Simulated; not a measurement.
CNS, SMILES `[C-]#[N+][S+]` (lower triplet) (charge 1, multiplicity 3). The linear singlet lies higher and needs more than one determinant, so no gap is given.

Cartesian coordinates (Å):
SMILES: [C-]#[N+][S+]
```xyz
3

C     -1.3301    -0.0005     0.0000
N     -0.1074     0.0000     0.0000
S      1.4375     0.0005     0.0000
```
Charge +1, spin multiplicity 3.

Problem. Give the natural occupations of the active orbitals, the CASSCF energy and the corrected energy for frozen-core fic-MRCISD+Q@CASSCF(12e,11o)/cc-pVTZ // B3LYP-D3(BJ)/def2-TZVP run with an electronic-structure code.

Solution. 
| Quantity | Value |
|---|---|
| natural occupations | 1.99, 1.97, 1.97, 1.95, 1.95, 1.01, 1.01, 0.05, 0.05, 0.03, 0.02 |
| CASSCF energy | -489.6194 Ha |
| corrected energy | -489.9561 Ha |
| weight of the reference | 0.909 |
